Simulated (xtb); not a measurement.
C₄H₁₁Ge, charge +1, singlet, from a rough starting geometry (a state made from the parent by changing its charge); GFN2-xTB (xtb 6.7.1).

Here is a job for xtb.
```
$ xtb mol.xyz --gfn 2 --chrg 1 --opt vtight --json

# file mol.xyz
16

C     -0.33568877     1.20164474    -0.96626238
C     -0.09199571    -0.01946837    -0.02612913
C     -0.09006558    -1.32127569    -0.81102218
C     -1.09932206    -0.03242154     1.10525708
Ge     1.81525020     0.18697165     0.82745644
H     -1.27377742     1.10618016    -1.43148435
H     -0.31704141     2.06887211    -0.38944111
H      0.49482754     1.20411989    -1.71881321
H      0.00431674    -2.15886896    -0.17575320
H     -1.07909859    -1.48798453    -1.36722863
H      0.72777754    -1.34506017    -1.50972358
H     -0.99397600    -0.93816127     1.73804053
H     -0.98632322     0.85069978     1.72707146
H     -2.14295695     0.03638055     0.78081435
H      2.20554706     0.75204960     2.22324308
H      3.16357703    -0.22909932     0.03267725
```

It wrote (shortened):

```
   ID    Z sym.   atoms
    1    6 C      1-4
    2   32 Ge     5
    3    1 H      6-16

           -------------------------------------------------
          |                Calculation Setup                |
           -------------------------------------------------

           -------------------------------------------------
          |                 G F N 2 - x T B                 |
           -------------------------------------------------

          ...................................................
          :                      SETUP                      :
          :.................................................:
          :  # basis functions                  37          :
          :  # atomic orbitals                  36          :
          :  # shells                           22          :
          :  # electrons                        30          :
          :  max. iterations                   250          :
          :  Hamiltonian                  GFN2-xTB          :
          :  restarted?                      false          :
          :  GBSA solvation                  false          :
          :  PC potential                    false          :
          :  electronic temp.          300.0000000     K    :
          :  accuracy                    1.0000000          :
          :  -> integral cutoff          0.2500000E+02      :
          :  -> integral neglect         0.1000000E-07      :
          :  -> SCF convergence          0.1000000E-05 Eh   :
          :  -> wf. convergence          0.1000000E-03 e    :
          :  Broyden damping             0.4000000          :
          :  net charge                          1          :
          :  unpaired electrons                  0          :
          ...................................................

 iter      E             dE          RMSdq      gap      omega  full diag
   1    -15.7266236 -0.157266E+02  0.133E+01    1.93       0.0  T
   2    -15.7325121 -0.588855E-02  0.570E+00    3.68       1.0  T
   3    -15.6567744  0.757377E-01  0.799E+00    1.41       1.0  T
   4    -15.8314881 -0.174714E+00  0.602E-01    2.79       1.0  T
   5    -15.8330012 -0.151311E-02  0.527E-01    2.70       1.0  T
   6    -15.8329402  0.609492E-04  0.336E-01    2.72       1.0  T
   7    -15.8332666 -0.326362E-03  0.498E-02    2.78       1.0  T
   8    -15.8332676 -0.102921E-05  0.273E-02    2.78       1.0  T
   9    -15.8332691 -0.147588E-05  0.537E-03    2.79       4.7  T
  10    -15.8332692 -0.979600E-07  0.157E-03    2.79      15.9  T
  11    -15.8332692 -0.926662E-08  0.585E-04    2.79      42.7  T
  12    -15.8332692 -0.146439E-08  0.118E-04    2.79     212.3  T

   *** convergence criteria satisfied after 12 iterations ***

         :::::::::::::::::::::::::::::::::::::::::::::::::::::
         ::                     SUMMARY                     ::
         :::::::::::::::::::::::::::::::::::::::::::::::::::::
         :: total energy             -15.623708198223 Eh    ::
         :: gradient norm              0.098693677392 Eh/a0 ::
         :: HOMO-LUMO gap              2.788083715215 eV    ::
         ::.................................................::
         :: SCC energy               -15.833236273990 Eh    ::
         :: -> isotropic ES            0.075092881191 Eh    ::
         :: -> anisotropic ES         -0.011028611772 Eh    ::
         :: -> anisotropic XC          0.009029037656 Eh    ::
         :: -> dispersion             -0.008720856258 Eh    ::
         :: repulsion energy           0.209528075767 Eh    ::
         :: add. restraining           0.000000000000 Eh    ::
         :: total charge               1.000000000000 e     ::
         :::::::::::::::::::::::::::::::::::::::::::::::::::::

      -----------------------------------------------------------
     |                   =====================                   |
     |                        A N C O P T                        |
[...]
 * total energy  :   -15.6336577 Eh     change       -0.6765073E-03 Eh
 * total energy  :   -15.6337958 Eh     change       -0.1380882E-03 Eh
 * total energy  :   -15.6340300 Eh     change       -0.2341263E-03 Eh
 * total energy  :   -15.6340526 Eh     change       -0.2260827E-04 Eh
 * total energy  :   -15.6340682 Eh     change       -0.1563023E-04 Eh
 * total energy  :   -15.6340785 Eh     change       -0.1028417E-04 Eh
 * total energy  :   -15.6340809 Eh     change       -0.2417561E-05 Eh
 * total energy  :   -15.6340824 Eh     change       -0.1452917E-05 Eh
 * total energy  :   -15.6340835 Eh     change       -0.1118707E-05 Eh
 * total energy  :   -15.6340839 Eh     change       -0.4160398E-06 Eh
 * total energy  :   -15.6340840 Eh     change       -0.1005904E-06 Eh
 * total energy  :   -15.6340840 Eh     change       -0.6133905E-07 Eh
   *** GEOMETRY OPTIMIZATION CONVERGED AFTER 14 ITERATIONS ***
         :: total energy             -15.634084048396 Eh    ::
[...]
        26                          0.0401802               1.0934
       ...                                ...                  ...
        36                          1.1048976              30.0658
      -------------------------------------------------------------
                  HL-Gap            0.1011393 Eh            2.7521 eV
             Fermi-level           -0.5359932 Eh          -14.5851 eV

     #   Z          covCN         q      C6AA      α(0)
     1   6 C        3.771    -0.133    23.096     6.848
     2   6 C        3.749     0.059    19.643     6.321
     3   6 C        3.771    -0.137    23.160     6.858
     4   6 C        3.770    -0.137    23.178     6.861
     5  32 Ge       2.708     0.321   213.346    28.482
     6   1 H        0.925     0.111     1.691     2.034
     7   1 H        0.924     0.081     1.969     2.194
     8   1 H        0.924     0.084     1.938     2.177
     9   1 H        0.924     0.083     1.949     2.183
    10   1 H        0.925     0.110     1.693     2.035
    11   1 H        0.924     0.093     1.847     2.125
    12   1 H        0.924     0.086     1.921     2.167
    13   1 H        0.924     0.093     1.850     2.127
    14   1 H        0.925     0.110     1.695     2.036
    15   1 H        0.919     0.089     1.887     2.149
    16   1 H        0.919     0.086     1.920     2.167

 Mol. C6AA /au·bohr⁶  :       2310.890273
 Mol. C8AA /au·bohr⁸  :      84702.473141
 Mol. α(0) /au        :         78.764215

Wiberg/Mayer (AO) data.
largest (>0.10) Wiberg bond orders for each atom

 ---------------------------------------------------------------------------
     #   Z sym  total        # sym  WBO       # sym  WBO       # sym  WBO
 ---------------------------------------------------------------------------
     1   6 C    3.984 --     2 C    1.001     7 H    0.962     8 H    0.959
                             6 H    0.949
     2   6 C    3.940 --     4 C    1.011     3 C    1.008     1 C    1.001
                             5 Ge   0.682    15 H    0.110    16 H    0.108
     3   6 C    3.983 --     2 C    1.008     9 H    0.963    10 H    0.950
                            11 H    0.948
     4   6 C    3.983 --     2 C    1.011    12 H    0.960    14 H    0.950
                            13 H    0.950
     5  32 Ge   2.665 --    16 H    0.787    15 H    0.783     2 C    0.682
     6   1 H    0.988 --     1 C    0.949
     7   1 H    0.993 --     1 C    0.962
     8   1 H    0.993 --     1 C    0.959
     9   1 H    0.993 --     3 C    0.963
    10   1 H    0.979 --     3 C    0.950
    11   1 H    0.991 --     3 C    0.948
    12   1 H    0.993 --     4 C    0.960
    13   1 H    0.991 --     4 C    0.950
    14   1 H    0.979 --     4 C    0.950
    15   1 H    0.983 --     5 Ge   0.783     2 C    0.110
    16   1 H    0.983 --     5 Ge   0.787     2 C    0.108
 ---------------------------------------------------------------------------

Topologies differ in total number of bonds
Writing topology from bond orders to xtbtopo.mol

molecular dipole:
                 x           y           z       tot (Debye)
 q only:        1.259       0.109       0.558
   full:        1.539       0.140       0.687       4.298
molecular quadrupole (traceless):
                xx          xy          yy          xz          yz          zz
 q only:        6.139       0.734      -4.668       4.138       1.158      -1.472
  q+dip:        7.983       0.945      -6.145       5.401       1.570      -1.838
   full:        5.739       1.084      -3.224       4.839      -0.281      -2.514

optimized geometry written to: xtbopt.xyz

           -------------------------------------------------
          | TOTAL ENERGY              -15.634084048396 Eh   |
          | GRADIENT NORM               0.000084874334 Eh/α |
          | HOMO-LUMO GAP               2.752141520995 eV   |
           -------------------------------------------------

normal termination of xtb
```
